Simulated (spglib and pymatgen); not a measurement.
# CaAl2SiO6 structure problem

CaAl2SiO6: triclinic, a = 5.3381 Å, b = 8.7393 Å, c = 9.6907 Å, α = 89.61°, β = 74.49°, γ = 89.36°.

Question: Compute d for (3 -1 -1) and (0 -2 3) and their interplanar angle.

Answer: d(3 -1 -1) = 1.582 Å, d(0 -2 3) = 2.530 Å, angle between normals 103.2°; both lie in the zone [-5 -9 -6].

Question: Compute d for (3 2 -1) and (-1 0 3) and their interplanar angle.

Answer: d(3 2 -1) = 1.516 Å, d(-1 0 3) = 2.394 Å, angle between normals 137.6°; both lie in the zone [3 -4 1].

Question: Compute d for (310) and (3 -2 0) and their interplanar angle.

Answer: d(310) = 1.686 Å, d(3 -2 0) = 1.591 Å, angle between normals 32.5°; both lie in the zone [0 0 -1].

Structure: Materials Project mp-1019573, relaxed with DFT. Analysis: spglib and pymatgen, 0.01 Å.
